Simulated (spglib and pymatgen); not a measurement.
A powder of MnIr is tetragonal.

Simulated powder pattern, Cu Kα, λ = 1.54184 Å (kinematic, ideal powder, no thermal factors, no anomalous dispersion; the 18 strongest lines at most, above 1 %, up to 2θ = 90°):

```csv
2θ (°),I/Imax (%)
24.29,30
33.66,27
41.94,100
48.34,33
49.76,15
54.81,15
61.42,11
70.76,11
71.90,20
76.05,6.1
78.27,1.4
80.68,5.4
85.79,26
87.95,12
```

Q: Assign Miller indices and find the cell.

A: Centring P, a = b = 2.6629 Å, c = 3.6644 Å, α = β = γ = 90.00°. Lines: 24.29° (001), 33.66° (100), 41.94° (101), 48.34° (110), 49.76° (002), 54.81° (111), 61.42° (102), 70.76° (200), 71.90° (112), 76.05° (201), 78.27° (003), 80.68° (210), 85.79° (211), 87.95° (103). The structure behind the pattern has space group P4/mmm (No. 123); the lines alone need not fix it.

Structure: Materials Project mp-2728, relaxed with DFT. Worked out with spglib and pymatgen to 0.01 Å.
